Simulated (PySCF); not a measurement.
Gas-phase reaction: 2 SnF3 + 2 H2 = 2 SnH2 + 3 F2

Method: PySCF energies plus ideal-gas RRHO corrections (1 bar). † marks an energy on the PBE0/def2-TZVP geometry and frequencies; other levels use their own. MP2 and CCSD(T) freeze the core. Open shells (unrestricted): SnF3 (multiplicity 2); the rest are closed-shell singlets. B3LYP is the form with VWN-RPA correlation. Sn: scalar-relativistic def2 core potential, no spin-orbit coupling. SnF3, SnH2: computed as isolated molecules; such fragments, hydroxides, amides, oligomers or adducts are transient or little studied in the gas. MP2 isn't extrapolated to the basis-set limit; its ΔH°(298 K) is 1898.3 kJ in def2-SVP and 1944.2 kJ in def2-TZVPP. CCSD(T) isn't extrapolated to the basis-set limit; its ΔH°(298 K) is 1742.1 kJ in def2-SVP and 1828.8 kJ in def2-TZVPP. The harmonic model lacks anharmonicity and excited electronic states, which grow with temperature; levels with a mode under 35 cm⁻¹ are left out.

| level | ΔE electronic, kJ | ΔH°(298 K), kJ | ΔS°(298 K), J/K | ΔG°(600 K), kJ |
|---|---|---|---|---|
| B3LYP/def2-TZVP† | 1851 | 1837 | 172 | 1738 |
| BLYP/def2-TZVP† | 1810 | 1797 | 172 | 1697 |
| CCSD(T)/def2-SVP† | 1755 | 1742 | 172 | 1643 |
| HF/def2-TZVP† | 2005 | 1992 | 172 | 1892 |
| M06-2X/def2-TZVP† | 2017 | 2004 | 172 | 1904 |
| MP2/def2-TZVPP† | 1957 | 1944 | 172 | 1845 |
| PBE/def2-SVP | 1714 | 1700 | 166 | 1605 |
| PBE0/def2-SVP† | 1743 | 1730 | 172 | 1630 |
| ωB97X-V/def2-TZVP† | 1881 | 1868 | 172 | 1769 |
ΔH° is lowest at PBE/def2-SVP and highest at M06-2X/def2-TZVP†. No reference value is set beside these.
